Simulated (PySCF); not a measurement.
Gas-phase reaction: 2 GaF + O = Ga₂O + 2 F

Energies from PySCF, thermal terms from the rigid-rotor harmonic-oscillator model, ideal gas at 1 bar. † marks an energy on the PBE0/def2-TZVP geometry and frequencies; other levels use their own. MP2 and CCSD(T) freeze the core. Open shells (unrestricted): O (multiplicity 3), F (multiplicity 2); the rest are closed-shell singlets. Spin-orbit splitting is ignored; it lowers the true energy and changes the entropy of O, F. Ga: all electrons, no relativistic terms. MP2 isn't extrapolated to the basis-set limit. CCSD(T) isn't extrapolated to the basis-set limit.

HF/def2-TZVP† gives ΔH°(298 K) = 247 kJ.

Question: What do CCSD(T)/def2-TZVPP†, MP2/def2-TZVPP†, PBE/def2-SVP give?

Answer: CCSD(T)/def2-TZVPP†: 270 kJ; MP2/def2-TZVPP†: 280 kJ; PBE/def2-SVP: 286 kJ. For scale, ΔH°(298 K) is 247 kJ at this level, 281 kJ at ωB97M-V/def2-TZVP†, and runs from 37 to 312 kJ over the 19 levels computed.
